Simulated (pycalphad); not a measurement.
## Effect of Cr content in Mn-Cr

Computed with pycalphad from the COST 507 light-alloy database (1999), at 1 atm. These are 1990s assessments: newer ones move some temperatures and phases. Amounts are mole fractions of atoms. Kinetics are ignored, which matters at the lower temperatures.

```csv
alloy,liquidus (K),first solid,solidus (K),phases at 800 K
Mn-1.942Cr (wt.%),1521,BCC_A2,1521,CBCC_A12 1.00
Mn-2.91Cr (wt.%),1523,BCC_A2,1522,CBCC_A12 1.00
Mn-3.889Cr (wt.%),1525,BCC_A2,1524,CBCC_A12 1.00
Mn-11.72Cr (wt.%),1556,BCC_A2,1543,"CBCC_A12 0.69, SIGMA 0.31"
Mn-15.66Cr (wt.%),1586,HIGH_SIGMA,1555,"SIGMA 0.61, CBCC_A12 0.39"
```

Database names, with the compositions (at.%) that they take in these runs: SIGMA: Mn 76-81 Cr 19-24; HIGH_SIGMA: Mn 80-82 Cr 18-20. BCC_A2 is bcc; CBCC_A12 is α-Mn.
